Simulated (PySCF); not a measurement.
**Computed properties of CH5AsF2Si, SMILES C[Si]([AsH2])(F)F**

CH₅AsF₂Si, SMILES C[Si](F)(F)[AsH2]. Coordinates come from a B3LYP-D3(BJ)/def2-SVP optimisation. This is a generated structure with no PubChem entry under its InChIKey; it may be hypothetical. Other conformers were not sampled. All values are computed for the isolated molecule unless a solvent is named; none is compared with measurement here.

**Structure.** The optimised structure has Cs symmetry. All 24 harmonic modes at B3LYP-D3(BJ)/def2-SVP (PySCF) are real, so it is a minimum. With heavy atoms numbered as in [CH3:1][Si:2]([F:3])([F:4])[AsH2:5], the shortest bond between them is Si2–F3 at 1.626 Å and the longest Si2–As5 at 2.366 Å.

**Vibrations.** The strongest infrared lines (harmonic, unscaled, degenerate partners summed) lie at 880 cm⁻¹ (178 km/mol, F 45 %, Si 43 %, H 8 %), 947 cm⁻¹ (133 km/mol, Si 49 %, F 42 %), 796 cm⁻¹ (129 km/mol, H 59 %, C 21 %, Si 15 %). The softest mode is at 95 cm⁻¹ and the zero-point energy is 36.9 kcal/mol.

**Electronic structure.** ωB97X/def2-TZVP (PySCF) places the frontier levels at -9.98 and 2.15 eV, a gap of 12.13 eV, and gives a dipole moment of 2.51 D and a mean polarisability of 66.3 bohr³. PBE/def2-TZVP (PySCF) at the same geometry gives -6.64 and -0.81 eV, so its gap is 6.30 eV narrower. An orbital gap is neither the optical nor the fundamental gap.

**Excitations.** TDDFT-CAM-B3LYP/def2-SVPD (PySCF) has S1 at 6.48 eV (191 nm, f = 0.011, weak); the most intense of the 10 singlets computed lies at 7.24 eV (f = 0.38). T1 (TDA) is at 5.72 eV. TDDFT-PBE/def2-SVPD (PySCF) puts S1 at 6.03 eV. No vertical singlet excitation falls in the visible range (under 3.1 eV).

**NMR.** GIAO shifts at PBE0/pcSseg-1 (PySCF) (non-relativistic, atoms alike by connectivity averaged): ¹³C at 8.4 ppm against TMS; ¹H from 0.9 to 2.2 ppm against TMS; ²⁹Si at 37.4 ppm against TMS; ¹⁹F at -133.9 ppm against CFCl3.
